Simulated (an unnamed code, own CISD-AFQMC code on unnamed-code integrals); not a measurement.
H3AlB, SMILES `[BH-][AlH2]` (near-degenerate singlet) (charge -1, multiplicity 1). This singlet lies within 0.05 eV of the relaxed triplet at the level frozen-core CCSD(T)/aug-cc-pVTZ // PBE0-D3(BJ)/def2-TZVPD (unnamed code).

Cartesian coordinates (Å):
```xyz
5

B      1.2845    -0.1166    -0.0219
Al    -0.6789     0.0624     0.0108
H      2.4783    -0.2229    -0.0545
H     -1.4170     1.4790     0.2893
H     -1.6668    -1.2018    -0.2237
```
Charge -1, spin multiplicity 1.

Frozen-core energies in aug-cc-pVDZ from the unnamed code at a geometry from PBE0-D3(BJ)/def2-TZVPD; the HF reference has <S^2> = 0.00 (restricted, and unstable towards unrestricted orbitals) and the T1 diagnostic is 0.021.

```csv
level,energy (Ha)
HF,-268.24537
MP2,-268.41397
CCSD,-268.45363
```

Problem. Estimate the energies of CCSD(T), CCSDT, phaseless AFQMC, CISD trial (own CISD-AFQMC code on the unnamed code integrals; ±0.23 mHa) and CCSDT(Q), and give each level's difference from CCSDT(Q).

Solution. 
| level | energy (Ha) | difference from CCSDT(Q) (mHa) |
|---|---|---|
| MP2 | -268.41397 | 49.76 |
| CCSD | -268.45363 | 10.10 |
| CCSD(T) | -268.46158 | 2.15 |
| CCSDT | -268.46315 | 0.58 |
| phaseless AFQMC, CISD trial (own CISD-AFQMC code on the unnamed code integrals; ±0.23 mHa) | -268.46299 | 0.74 |
| CCSDT(Q) | -268.46373 | 0.00 |
